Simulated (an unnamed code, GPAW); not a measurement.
**STM contrast on 1T-IrSeTe under 2H-NbSTe, AA'**

Wanted: filled- and empty-state images of 1T-IrSeTe under 2H-NbSTe, AA', with its work function.

Method: unnamed-code plane waves; layer without images along its normal, relaxation of atoms and in-plane cell, with D3(BJ) dispersion, in the first sound run; inputs show where later runs differ, in GPAW 26.7.0 and the unnamed code.

**1. The starting structure**

The cell holds 6 atoms: 2 Te, 1 Ir, 1 Se, 1 Nb and 1 S. Its edges and angles: a = 3.653 Å, b = 3.653 Å, c = 27.532 Å, α = 90.0°, β = 90.0°, γ = 120.0°. Regions: layer 1: 1T-IrSeTe, 3 atoms (1 Te, 1 Ir and 1 Se); layer 2: 2H-NbSTe, 3 atoms (1 Te, 1 Nb and 1 S). Vacuum lies along c.

**2. Relaxing the atoms**

The atoms are relaxed first, since the surface dipole, and with it the work function, follows the positions of the outer layers.

File input.yaml:

```yaml
crystal:
  lattice:
    - [3.6528695, 0.0, 0.0]
    - [-1.82643475, 3.1634777837, 0.0]
    - [0.0, 0.0, 27.5318232803]
  atoms:
    - { symbol: Te, position: [0.6666666667, 0.3333333333, 0.3268944417] }
    - { symbol: Ir, position: [0.0, 0.0, 0.3854206914] }
    - { symbol: Se, position: [0.3333333333, 0.6666666667, 0.4323298496] }
    - { symbol: Te, position: [0.0, 0.0, 0.5485589844] }
    - { symbol: Nb, position: [0.3333333333, 0.6666666667, 0.6203086352] }
    - { symbol: S, position: [0.0, 0.0, 0.6731055583] }
  periodic: [true, true, false]
kpoints:
  mp_grid: { grid: [9, 9, 1] }
hamiltonian:
  xc: pbe
  dispersion: d3bj
scf:
  occupations: { method: fermi_dirac, width: 0.05 }
relax:
  f_tol: 0.01
  max_steps: 90
  cell: {}
```

Launch:

```
> dft run input.yaml --threads 2 --pin off --max-ram 4096MiB --backend cpu --events-out ev --progress --plain --runs-dir out
```

Numbers of over 12 decimals in the logs are rounded to 6 here.

The log of the run:

```text
Warning: crystal.periodic: the lattice vector that does not repeat stood 0.000° off the slab's normal, 27.532 Å along it as the deck builds it. The run solves the slab on a vector along the normal, 42.864 Å long, with every atom where it was (on the deck's vector they left 18.00 Å outside them, and the widest stretch free of ions among them is 3.20 Å). A fractional position that the run reports is one of the run's ce [...]
crystal.periodic: the lattice vector that does not repeat stood 0.000° off the slab's normal, 27.532 Å along it as the deck builds it. The run solves the slab on a vector along the normal, 42.864 Å long, with every atom where it was (on the deck's vector they left 18.00 Å outside them, and the widest stretch free of ions among them is 3.20 Å). A fractional position that the run reports is one of the run's cell, which [...]
Engine: dft, x86_64-unknown-linux-gnu
Pseudopotentials: kind: paw
Pseudopotential: Te, paw, valence charge 16, recommended cutoff 420 eV (normal), Te.paw
Pseudopotential: Ir, paw, valence charge 17, recommended cutoff 420 eV (normal), Ir.paw
Pseudopotential: Se, paw, valence charge 16, recommended cutoff 420 eV (normal), Se.paw
Pseudopotential: Nb, paw, valence charge 13, recommended cutoff 420 eV (normal), Nb.paw
Pseudopotential: S, paw, valence charge 6, recommended cutoff 420 eV (normal), S.paw
Functional definition: PBE
  parameter kappa = 0.804
  parameter beta = 0.066725
  exchange = pbe_x(kappa = kappa, mu = beta*pi^2/3)
  correlation = pbe_c(beta = beta)
Crystal: 6 atoms, lattice volume = 495.323 Å³
Basis set: ecut = 420 eV, 9539 PW (Γ), exchange–correlation on 50×50×576 points (8 copies of the dense FFT grid, shifted against one another)
Bands: 51, of which v1, the nominal top of the filled ones, is band 42 counted from 1 (41 counted from 0)
Symmetry: 6 space group operations
Space group: P3m1 (ITA 156), of the structure as read, at distance tolerance 7.9e-5 Å
k-points: 12 of 81 (time reversal used)
Non-local potential: Te, projectors of the file, l = 0: 2, l = 1: 2, l = 2: 2, l = 3: 2
Non-local potential: Ir, projectors of the file, l = 0: 3, l = 1: 2, l = 2: 2, l = 3: 1
Non-local potential: Se, projectors of the file, l = 0: 2, l = 1: 2, l = 2: 3, l = 3: 1
Non-local potential: Nb, projectors of the file, l = 0: 3, l = 1: 2, l = 2: 2, l = 3: 1
Non-local potential: S, projectors of the file, l = 0: 2, l = 1: 2, l = 2: 2
PAW form: soft (Blöchl's): semilocal exchange-correlation on the pseudo side does not see the compensation charge
PAW one-centre angular grid: Te, 590 points (default); XC on 64 Gauss nodes
PAW one-centre angular grid: Ir, 590 points (default); XC on 64 Gauss nodes
PAW one-centre angular grid: Se, 590 points (default); XC on 64 Gauss nodes
PAW one-centre angular grid: Nb, 590 points (default); XC on 64 Gauss nodes
PAW one-centre angular grid: S, 110 points (default); XC on 64 Gauss nodes
Initial density: superposition of atomic densities (neutral atoms: chi_scale 0, normalization atom), corrected by the library's trained network
Initial wavefunctions: pseudopotential atomic-orbital guess
Functional: x = pbe(κ = 0.804, μ = 0.219515), c = pbe(β = 0.066725)
SCF iter   1: F=—  HF=-36823.541591 eV  |F-HF|=—  |Δ(HF+E_count)|=         —  Δρ=5.89e-3  dr2=6.61e0  ethr=1.77e-3  ⟨swp⟩=13.4  Hψ=3676  notcnv=0  defer=17
preconditioner: auto → LDOS  [metal: Δε(μ)=0.056 eV  Ē_g=7.545 eV  σ=0.050 eV  W_gap=0.27  n_scr=56 (ndim 8)  ℏωp=10.3 eV  f_vac=0.694  D(μ)=4.08/eV (n_scr^D=16)  β→1.0]
SCF iter   2: F=—  HF=-36823.464567 eV  |F-HF|=—  |Δ(HF+E_count)|=   7.70e-2  Δρ=2.67e-3  dr2=1.56e0  ethr=1.77e-3  ⟨swp⟩=2.2  Hψ=780  notcnv=0  defer=19
SCF iter   3: F=—  HF=-36823.458260 eV  |F-HF|=—  |Δ(HF+E_count)|=   6.31e-3  Δρ=1.22e-3  dr2=2.59e-1  ethr=1.77e-3  ⟨swp⟩=1.6  Hψ=642  notcnv=0  defer=19
SCF iter   4: F=—  HF=-36823.453400 eV  |F-HF|=—  |Δ(HF+E_count)|=   4.86e-3  Δρ=2.37e-4  dr2=1.19e-3  ethr=3.09e-4  ⟨swp⟩=1.8  Hψ=781  notcnv=0  defer=19
SCF iter   5: F=—  HF=-36823.453256 eV  |F-HF|=—  |Δ(HF+E_count)|=   1.44e-4  Δρ=9.03e-5  dr2=1.11e-3  ethr=1.42e-6  ⟨swp⟩=2.9  Hψ=1049  notcnv=0  defer=19
SCF iter   6: F=—  HF=-36823.453259 eV  |F-HF|=—  |Δ(HF+E_count)|=   2.78e-6  Δρ=3.30e-5  dr2=1.49e-5  ethr=1.32e-6  ⟨swp⟩=2.0  Hψ=784  notcnv=0  defer=19
SCF iter   7: F=—  HF=-36823.453422 eV  |F-HF|=—  |Δ(HF+E_count)|=   1.63e-4  Δρ=1.00e-5  dr2=7.96e-7  ethr=1.78e-8  ⟨swp⟩=3.2  Hψ=1207  notcnv=0  defer=19
SCF iter   8: F=—  HF=-36823.453422 eV  |F-HF|=—  |Δ(HF+E_count)|=   1.01e-7  Δρ=6.44e-6  dr2=6.61e-6  ethr=1.19e-10  ⟨swp⟩=8.0  Hψ=3000  notcnv=0
SCF iter   9: F=—  HF=-36823.453422 eV  |F-HF|=—  |Δ(HF+E_count)|=   7.65e-9  Δρ=2.14e-6  dr2=7.79e-7  ethr=9.47e-10  ⟨swp⟩=1.4  Hψ=600  notcnv=0  defer=19
SCF iter  10: F=-36823.453422 eV  HF=-36823.453422 eV  |F-HF|=7.06e-9  |Δ(HF+E_count)|=   2.43e-8  Δρ=6.74e-7  dr2=5.26e-9  ethr=1.19e-10  ⟨swp⟩=4.8  Hψ=2473  notcnv=0
SCF 1 converged in 10 iterations: F = -36823.453422 eV  dr2 = 5.26e-9
  greatest PAW one-centre occupation: 1.000 electrons in one spin orbital (limit 2), on the Ir atom at site 1 (counted from 0), in its partial waves of l = 0
relax step   1: F+E_penalty+E_count = -36823.45342175 eV  Δ(F+E_penalty+E_count) = +0.000e0 eV  max|allowed force component| = 1.197e0 eV/Å  Δτ_max = 0.0000 Å  P = -4.394 N/m  Ω = 495.323 Å³  fix = [c, alpha, beta]  reactions: c +0.000 N/m  (10 SCF iters, dr2 threshold 1.00e-7 eV, accepted)
Crystal: 6 atoms, lattice volume = 481.805 Å³
Basis set: ecut = 420 eV, 9287 PW (Γ), exchange–correlation on 50×50×576 points (8 copies of the dense FFT grid, shifted against one another)
Initial density: handed on by an earlier stage of this run
Initial wavefunctions: those handed on with the density
SCF iter   1: F=—  HF=-36823.648222 eV  |F-HF|=—  |Δ(HF+E_count)|=         —  Δρ=8.25e-3  dr2=3.70e0  ethr=3.10e-3  ⟨swp⟩=9.3  Hψ=2599  notcnv=0  defer=5
preconditioner: auto → LDOS  [insulator: Δε(μ)=0.171 eV  Ē_g=7.812 eV  σ=0.050 eV  W_gap=0.50  n_scr=56 (ndim 8)  ℏωp=10.4 eV  f_vac=0.697  D(μ)=4.55/eV (n_scr^D=16)  ε∞_Penn≈2.8  β→1.0]
SCF iter   2: F=—  HF=-36823.573522 eV  |F-HF|=—  |Δ(HF+E_count)|=   7.47e-2  Δρ=2.33e-3  dr2=7.93e-2  ethr=3.10e-3  ⟨swp⟩=2.1  Hψ=863  notcnv=0  defer=15
SCF iter   3: F=—  HF=-36823.560964 eV  |F-HF|=—  |Δ(HF+E_count)|=   1.26e-2  Δρ=1.36e-3  dr2=6.42e-2  ethr=9.44e-5  ⟨swp⟩=3.8  Hψ=1280  notcnv=0  defer=16
SCF iter   4: F=—  HF=-36823.558181 eV  |F-HF|=—  |Δ(HF+E_count)|=   2.78e-3  Δρ=6.03e-4  dr2=1.39e-2  ethr=7.65e-5  ⟨swp⟩=1.8  Hψ=733  notcnv=0  defer=16
[...]
SCF iter   5: F=—  HF=-36823.634984 eV  |F-HF|=—  |Δ(HF+E_count)|=   1.22e-4  Δρ=1.37e-4  dr2=4.07e-4  ethr=2.23e-6  ⟨swp⟩=2.6  Hψ=901  notcnv=0  defer=1
SCF iter   6: F=—  HF=-36823.635182 eV  |F-HF|=—  |Δ(HF+E_count)|=   1.98e-4  Δρ=6.29e-5  dr2=6.46e-5  ethr=4.84e-7  ⟨swp⟩=3.3  Hψ=1309  notcnv=0  defer=1
SCF iter   7: F=—  HF=-36823.635179 eV  |F-HF|=—  |Δ(HF+E_count)|=   3.50e-6  Δρ=1.78e-5  dr2=7.41e-6  ethr=7.69e-8  ⟨swp⟩=3.0  Hψ=1181  notcnv=0  defer=1
SCF iter   8: F=—  HF=-36823.635179 eV  |F-HF|=—  |Δ(HF+E_count)|=   1.30e-7  Δρ=7.76e-6  dr2=9.22e-7  ethr=8.82e-9  ⟨swp⟩=3.1  Hψ=1049  notcnv=0  defer=1
SCF iter   9: F=-36823.635179 eV  HF=-36823.635179 eV  |F-HF|=5.02e-8  |Δ(HF+E_count)|=   2.13e-7  Δρ=2.20e-6  dr2=1.36e-7  ethr=7.14e-10  ⟨swp⟩=6.3  Hψ=2340  notcnv=0
SCF 3 converged in 9 iterations: F = -36823.635179 eV  dr2 = 1.36e-7
relax step   3: F+E_penalty+E_count = -36823.63517889 eV  Δ(F+E_penalty+E_count) = -7.760e-2 eV  max|allowed force component| = 2.025e-1 eV/Å  Δτ_max = 0.1908 Å  P = -0.108 N/m  Ω = 473.797 Å³  energy of the carried Pulay correction = +1.009e-3 eV  fix = [c, alpha, beta]  reactions: c -0.000 N/m  (9 SCF iters, dr2 threshold 6.00e-7 eV, accepted)
[...]
relax step   4: F+E_penalty+E_count = -36823.64184451 eV  Δ(F+E_penalty+E_count) = -6.666e-3 eV  max|allowed force component| = 1.169e-1 eV/Å  Δτ_max = 0.0656 Å  P = -0.076 N/m  Ω = 474.110 Å³  energy of the carried Pulay correction = +9.942e-4 eV  fix = [c, alpha, beta]  reactions: c -0.000 N/m  (8 SCF iters, dr2 threshold 6.00e-7 eV, accepted)
[...]
relax step   5: F+E_penalty+E_count = -36823.64286856 eV  Δ(F+E_penalty+E_count) = -1.024e-3 eV  max|allowed force component| = 3.713e-2 eV/Å  Δτ_max = 0.0099 Å  P = -0.245 N/m  Ω = 473.560 Å³  energy of the carried Pulay correction = +1.021e-3 eV  fix = [c, alpha, beta]  reactions: c -0.000 N/m  (6 SCF iters, dr2 threshold 6.00e-7 eV, accepted)
[...]
relax step   6: F+E_penalty+E_count = -36823.64296821 eV  Δ(F+E_penalty+E_count) = -9.965e-5 eV  max|allowed force component| = 6.038e-2 eV/Å  Δτ_max = 0.0070 Å  P = +0.201 N/m  Ω = 472.124 Å³  energy of the carried Pulay correction = +1.089e-3 eV  fix = [c, alpha, beta]  reactions: c +0.000 N/m  (6 SCF iters, dr2 threshold 8.62e-8 eV, accepted)
[...]
relax step   7: F+E_penalty+E_count = -36823.64318464 eV  Δ(F+E_penalty+E_count) = -2.164e-4 eV  max|allowed force component| = 5.379e-3 eV/Å  Δτ_max = 0.0059 Å  P = +0.022 N/m  Ω = 472.176 Å³  energy of the carried Pulay correction = +1.087e-3 eV  fix = [c, alpha, beta]  reactions: c +0.000 N/m  (6 SCF iters, dr2 threshold 2.28e-7 eV, accepted)
Basis set: ecut = 420 eV, 9113 PW (Γ), exchange–correlation on 48×48×576 points (8 copies of the dense FFT grid, shifted against one another)
Initial wavefunctions: pseudopotential atomic-orbital guess (no wavefunctions were taken with the density)
iter 1 solved again at ethr=2.06e-7 eV; its pass at ethr=3.10e-3 eV (dr2=1.73e-4 eV) is discarded
SCF iter   1: F=—  HF=-36823.641836 eV  |F-HF|=—  |Δ(HF+E_count)|=         —  Δρ=3.92e-5  dr2=1.20e-6  ethr=2.06e-7  ⟨swp⟩=6.2  Hψ=6448  notcnv=0
preconditioner: auto → LDOS  [metal: Δε(μ)=0.044 eV  Ē_g=7.862 eV  σ=0.050 eV  W_gap=0.21  n_scr=44 (ndim 8)  ℏωp=10.5 eV  f_vac=0.696  D(μ)=6.00/eV (n_scr^D=20)  β→1.0]
SCF iter   2: F=—  HF=-36823.642019 eV  |F-HF|=—  |Δ(HF+E_count)|=   1.83e-4  Δρ=8.40e-6  dr2=5.35e-7  ethr=1.43e-9  ⟨swp⟩=3.8  Hψ=1555  notcnv=0
SCF iter   3: F=—  HF=-36823.642018 eV  |F-HF|=—  |Δ(HF+E_count)|=   1.37e-7  Δρ=2.30e-6  dr2=4.49e-8  ethr=6.36e-10  ⟨swp⟩=3.0  Hψ=1291  notcnv=0
SCF iter   4: F=—  HF=-36823.642018 eV  |F-HF|=—  |Δ(HF+E_count)|=   1.42e-8  Δρ=6.68e-7  dr2=5.81e-9  ethr=5.35e-11  ⟨swp⟩=3.5  Hψ=1390  notcnv=0
SCF iter   5: F=—  HF=-36823.642018 eV  |F-HF|=—  |Δ(HF+E_count)|=   3.19e-9  Δρ=3.62e-7  dr2=2.39e-9  ethr=6.92e-12  ⟨swp⟩=3.0  Hψ=1185  notcnv=0
SCF iter   6: F=—  HF=-36823.642018 eV  |F-HF|=—  |Δ(HF+E_count)|=   2.47e-9  Δρ=2.50e-7  dr2=8.98e-10  ethr=2.85e-12  ⟨swp⟩=2.9  Hψ=1313  notcnv=0
SCF iter   7: F=—  HF=-36823.642018 eV  |F-HF|=—  |Δ(HF+E_count)|=   2.18e-9  Δρ=7.55e-8  dr2=8.25e-11  ethr=1.07e-12  ⟨swp⟩=2.3  Hψ=1000  notcnv=0
SCF iter   8: F=-36823.642018 eV  HF=-36823.642018 eV  |F-HF|=1.75e-10  |Δ(HF+E_count)|=  7.20e-10  Δρ=2.15e-8  dr2=6.25e-12  ethr=1.00e-12  ⟨swp⟩=8.6  Hψ=3937  notcnv=0
SCF 8 converged in 8 iterations: F = -36823.642018 eV  dr2 = 6.25e-12
relax step   8: F+E_penalty+E_count = -36823.64201849 eV  Δ(F+E_penalty+E_count) = +1.166e-3 eV  max|allowed force component| = 5.258e-3 eV/Å  Δτ_max = 0.0000 Å  P = +0.025 N/m  Ω = 472.176 Å³  fix = [c, alpha, beta]  reactions: c +0.000 N/m  stress off target by 2.55e-2 N/m on what of the cell is left free  SCF on the basis re-selected at this cell (its energy is not comparable with the rows above)  (8 SCF iters)
basis re-selected at this cell: Δ(F+E_penalty+E_count) = +1.166e-3 eV, ΔP = +0.004 N/m vs the last step (what re-selecting the basis moved, of the pressure what is left beyond the Pulay correction that the steps carried, after the strain that the cell walked since its last selection, with what the two solves' SCF thresholds leave and, on support functions, any second-order correction that the steps lacked; it is no measure of the basis error at this ecutwfc). The dense FFT grid was sized anew with the basis: this SCF ran on 24×24×288 points, the steps before it on 25×25×288, so part of this shift can come from that change (see relax.cell in the input reference). [rest of the remark cut]
SCF converged after 8 iterations
Free energy (F): -36823.642018 eV
Harris-Foulkes:  -36823.642018 eV  (|F-HF|=1.75e-10)
Internal energy: -36823.595926 eV  (E = F + TS)
E sigma→0 (E₀):  -36823.618972 eV
Entropy (-TS):   -0.046093 eV (-7.682 meV/atom)
Fermi energy:    -5.046183 eV
--- Per-component energies (eV) ---
  E_band       = -2605.808073
  E_kinetic    = 1606.474579
  E_local      = -420334.925084  (includes V_loc(G=0)·N_el)
  E_nonlocal   = -992.680898
  E_hartree    = 209455.674608
  E_xc         = -893.662303
  E_vxc        = -907.336991  (∫ρ·V_xc dr)
  E_paw        = -24135.255981  (= ΣΔE_a)
  E_vpaw       = -888.688382  (= ΣTr[D̂ρ^β])
  E_aug_tail   = -0.000915  (compensation charges beyond the density's cutoff)
  E_ewald      = 198473.248913
  E_disp       = -2.468844  (pairwise vdW)
  E_smearing   = -0.046093  (= −TS)
  E_closure    = 0.000000  (closes the sum)
  Σ components = -36823.642018   (vs F -36823.642018, Δ=0.00e0)
--- Forces (eV/Å), atoms counted from 1 ---
  atom   1  Te     0.00000000     0.00000000    -0.00034838
  atom   2  Ir    -0.00000000     0.00000000     0.00428225
  atom   3  Se     0.00000000    -0.00000000    -0.00525739
  atom   4  Te    -0.00000000     0.00000000    -0.00234570
  atom   5  Nb     0.00000000     0.00000000     0.00266671
  atom   6  S      0.00000000     0.00000000     0.00100369
  max |Σ_I F_I| component: 1.18e-6 eV/Å
--- 2D stress c σ (N/m, compression-positive) ---
        0.025493       0.000000       0.000000
        0.000000       0.025493       0.000000
        0.000000       0.000000       0.000000
  P = ½ c Tr σ = 0.0255 N/m
--- Relaxed structure (7 steps of the walk, 7 accepted, 1 SCFs on fresh bases) ---
  F+E_penalty+E_count = -36823.64201849 eV   max|allowed force component| = 5.258e-3 eV/Å   (the final SCF, on the basis selected at the relaxed cell)
  cell:  # Å, volume = 472.1760 Å³
    - [3.566499, 0, 0]
    - [-1.783249, 3.088678, 0]
    - [0, 0, 42.863647]
  atoms:
    - { symbol: Te, position: [0.666667, 0.333333, 0.209813] }
    - { symbol: Ir, position: [-1.2335811384544452e-17, -1.8503717079240055e-17, 0.250936] }
    - { symbol: Se, position: [0.333333, 0.666667, 0.281403] }
    - { symbol: Te, position: [-1.233581138454445e-17, -1.8503717079240055e-17, 0.351328] }
    - { symbol: Nb, position: [0.333333, 0.666667, 0.396463] }
    - { symbol: S, position: [-1.233581138454445e-17, -1.8503717079240055e-17, 0.428397] }
```

Wall time 73 s (2 threads of Intel Xeon 6975P-C (Granite Rapids), shared host); peak memory 0.92 GiB; 2.3 min of CPU time.

The steps of the relaxation:

```tsv
step	energy less that of the first step (eV)	largest force component (eV/Å)	volume (Å³)
1	0.0000	1.1974	495.32
2	-0.1042	1.2154	481.80
3	-0.1818	0.2025	473.80
4	-0.1884	0.1169	474.11
5	-0.1894	0.0371	473.56
6	-0.1895	0.0604	472.12
7	-0.1898	0.0054	472.18
8*	-0.1886	0.0053	472.18
```

Relaxation steps marked * repeat the geometry before them on a plane-wave basis chosen anew for their cell, so energy and pressure can jump there.

The run keeps the 6 symmetry operations that it works with, so distortions that break them were not tested.

```tsv
cell as run	before	after	change
a (Å)	3.653	3.566	-2.4 %
b (Å)	3.653	3.566	-2.4 %
```

The atoms that moved most (Å, along periodic axes as changes of fractional coordinates times the final cell, across vacuum about the mean position):

```tsv
atom	dx	dy	dz	length
S6	0.000	0.000	-0.169	0.169
Se3	0.000	0.000	0.159	0.159
Ir2	0.000	0.000	0.145	0.145
Nb5	0.000	0.000	-0.084	0.084
Te4	0.000	0.000	-0.044	0.044
Te1	0.000	0.000	-0.007	0.007
```

The relaxed structure:

```cif
data_structure
_symmetry_space_group_name_H-M 'P 1'
_symmetry_Int_Tables_number 1
_cell_length_a 3.5665
_cell_length_b 3.5665
_cell_length_c 42.8636
_cell_angle_alpha 90.000
_cell_angle_beta 90.000
_cell_angle_gamma 120.000
_cell_volume 472.18
loop_
_atom_site_label
_atom_site_type_symbol
_atom_site_fract_x
_atom_site_fract_y
_atom_site_fract_z
_atom_site_occupancy
Te1 Te 0.66667 0.33333 0.20981 1
Ir2 Ir 0.00000 0.00000 0.25094 1
Se3 Se 0.33333 0.66667 0.28140 1
Te4 Te 0.00000 0.00000 0.35133 1
Nb5 Nb 0.33333 0.66667 0.39646 1
S6 S 0.00000 0.00000 0.42840 1
```

This step gave:

- free energy: -36823.6420 eV
- smearing term TS: 0.04609 eV
- symmetry operations: 6

The relaxation lowered the energy of the cell by 0.189 eV.

(Part 1 of 3 ends here.)

[Logs are printed without paths, hosts, clocks, repeated set-up lines and the standing remarks that a program may print on its own settings, such as how far it seeks lower states.]

[Hosts, paths, dates, database ids (printed as entryN), source tags and the programs' standing remarks are cut or masked in the printed files.]
